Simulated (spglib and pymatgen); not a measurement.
CeAsPd: one structure

Consider the following.

```
CeAsPd
1.0
    4.38068     0.00000     0.00000
   -2.19034     3.79378     0.00000
    0.00000     0.00000     7.88517
Ce As Pd
2 2 2
Direct
  0.00000   0.00000   0.50000
  0.00000   0.00000   0.00000
  0.66667   0.33333   0.25000
  0.33333   0.66667   0.75000
  0.33333   0.66667   0.25000
  0.66667   0.33333   0.75000
```

Question: What is the symmetry of this crystal? Give space group, standard cell and sites.

Answer: Hexagonal, point group 6/mmm, Pearson symbol hP6; the primitive cell holds 6 atoms. Sites, in one of the equivalent choices of origin:

Space group P6₃/mmc (No. 194); a = 4.381 Å, b = 4.381 Å, c = 7.885 Å, α = 90.00°, β = 90.00°, γ = 120.00°

```csv
atom,site,symmetry,x,y,z
Ce,2a,-3m.,0.0000,0.0000,0.0000
As,2d,-6m2,0.6667,0.3333,0.2500
Pd,2c,-6m2,0.3333,0.6667,0.2500
```

Structure: Materials Project mp-8948, relaxed with DFT. By spglib and pymatgen, symprec 0.01 Å.
